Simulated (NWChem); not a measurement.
```tsv
	SMILES	formula	geometry optimised at
A	C[SiH]1OC(=O)O1	C2H4O3Si	B3LYP/6-31G* (spherical d)
B	N[Si@@H](Cl)CF	CH5ClFNSi	B3LYP/6-31G* (spherical d)
C	CN[Si@H](F)Cl	CH5ClFNSi	B3LYP/6-31G* (spherical d)
D	O=C1C[Si@H](O)O1	C2H4O3Si	B3LYP/6-31G* (spherical d)
```

### Question
Rank by dipole moment, lowest first, as NWChem gives it at Hartree-Fock/def2-SVP. Flexible species stand in one conformer each, which need not be the lowest.

### Answer
B (1.70 D), C (2.98 D), D (4.12 D), A (5.97 D)
